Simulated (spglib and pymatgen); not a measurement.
# Bi2S2O in P4/nmm

Space group P4/nmm, origin choice 1 (No. 129); a = 3.954 Å, b = 3.954 Å, c = 14.051 Å, α = 90.00°, β = 90.00°, γ = 90.00°

| atom | site | symmetry | x | y | z |
|---|---|---|---|---|---|
| Bi | 2c | 4mm | 0.5000 | 0.0000 | 0.1335 |
| Bi | 2c | 4mm | 0.0000 | 0.5000 | 0.4109 |
| S | 2c | 4mm | 0.0000 | 0.5000 | 0.1057 |
| S | 2c | 4mm | 0.5000 | 0.0000 | 0.3125 |
| O | 2b | -4m2 | 0.5000 | 0.5000 | 0.5000 |

Problem. Generate every atomic position in the conventional cell.

Solution. 10 atoms, in fractional coordinates:

| atom | x | y | z |
|---|---|---|---|
| Bi | 0.0000 | 0.5000 | 0.8665 |
| Bi | 0.5000 | 0.0000 | 0.1335 |
| Bi | 0.0000 | 0.5000 | 0.4109 |
| Bi | 0.5000 | 0.0000 | 0.5891 |
| S | 0.0000 | 0.5000 | 0.1057 |
| S | 0.5000 | 0.0000 | 0.8943 |
| S | 0.0000 | 0.5000 | 0.6875 |
| S | 0.5000 | 0.0000 | 0.3125 |
| O | 0.0000 | 0.0000 | 0.5000 |
| O | 0.5000 | 0.5000 | 0.5000 |

Coordinates from mp-1078366 of the Materials Project (computed, not measured). By spglib and pymatgen, symprec 0.01 Å.
